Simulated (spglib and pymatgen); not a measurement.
Space group Immm (No. 71); a = 4.9773 Å, b = 8.5064 Å, c = 8.6493 Å, α = β = γ = 90.00°

| atom | site | symmetry | x | y | z |
|---|---|---|---|---|---|
| Tm | 2a | mmm | 0.0000 | 0.0000 | 0.0000 |
| Al | 4i | mm2 | 0.0000 | 0.0000 | 0.3484 |
| Al | 4g | m2m | 0.0000 | 0.3461 | 0.0000 |
| Al | 4j | mm2 | 0.5000 | 0.0000 | 0.2004 |
| Cu | 8k | -1 | 0.2500 | 0.2500 | 0.2500 |
| Cu | 4h | m2m | 0.5000 | 0.2293 | 0.0000 |

Q: Describe the stacking of atomic layers parallel to (010) and the surface mesh of an ideal cut.

A: Surface mesh 4.977 Å × 8.649 Å, angle 90.0°, area 43.05 Å². The stacking repeats (up to a lateral shift) every 4.253 Å. Layers (atoms within 0.1 Å grouped), per mesh:

| layer | height (Å) | atoms | gap to next (Å) |
|---|---|---|---|
| 1 | 0.00 | Al | 0.64 |
| 2 | 0.64 | Cu | 0.18 |
| 3 | 0.82 | Cu4 | 0.18 |
| 4 | 0.99 | Cu | 0.64 |
| 5 | 1.64 | Al | 1.31 |
| 6 | 2.94 | Al4 Tm | 1.31 |

Structure: Materials Project mp-1216745, relaxed with DFT. Worked out with spglib and pymatgen to 0.01 Å.
